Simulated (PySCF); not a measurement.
Gas-phase reaction: 2 SiH2ClNH2 + HSiNH2 → 3 NH3 + SiCl2 + 2 SiH

Energies from PySCF, thermal terms from the rigid-rotor harmonic-oscillator model, ideal gas at 1 bar. † marks an energy on the PBE0/def2-TZVP geometry and frequencies; other levels use their own. MP2 and CCSD(T) freeze the core. 6-31G* has spherical d functions here. Open shells (unrestricted): SiH (multiplicity 2); the rest are closed-shell singlets. Spin-orbit splitting is ignored; it lowers the true energy and changes the entropy of SiH. B3LYP is the form with VWN-RPA correlation. SiH2ClNH2, HSiNH2: computed as isolated molecules; such fragments, hydroxides, amides, oligomers or adducts are transient or little studied in the gas. MP2 isn't extrapolated to the basis-set limit. CCSD(T) isn't extrapolated to the basis-set limit.

```tsv
level	ΔH°(298 K), kJ
B3LYP/6-31G*	___
CCSD(T)/def2-SVP†	___
HF/6-31G*	___
MP2/def2-SVP†	812
PBE/def2-TZVP†	781
r2SCAN/def2-TZVP†	841
ωB97M-V/def2-TZVP†	825
ωB97X-V/def2-TZVP†	___
```

Problem. Some entries are withheld; supply them.

Solution. 
- B3LYP/6-31G*, ΔH°(298 K), kJ: 777
- CCSD(T)/def2-SVP†, ΔH°(298 K), kJ: 760
- HF/6-31G*, ΔH°(298 K), kJ: 714
- ωB97X-V/def2-TZVP†, ΔH°(298 K), kJ: 852
